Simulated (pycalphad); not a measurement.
## Phase fractions of Al-0.859Sn-30.63Zn (wt.%)

Computed with pycalphad from the COST 507 light-alloy database (1999), at 1 atm. The data set is of 1999 and partly superseded. Phase fractions are per mole of atoms.

```
T (°C)  LIQUID  FCC_A1  HCP_ZN  BCT_A5
------  ------  ------  ------  ------
627      1.000       -       -       -
587      0.568   0.432       -       -
547      0.136   0.864       -       -
507      0.036   0.964       -       -
467      0.018   0.982       -       -
427      0.012   0.988       -       -
387      0.008   0.992       -       -
347      0.006   0.994       -       -
307      0.005   0.995       -       -
267      0.003   0.959   0.037       -
227      0.003   0.913   0.084       -
187          -   0.887   0.111   0.002
147          -   0.870   0.127   0.002
107          -   0.859   0.138   0.002
```

FCC_A1 is fcc; HCP_ZN is hcp (Zn); BCT_A5 is bct (Sn).
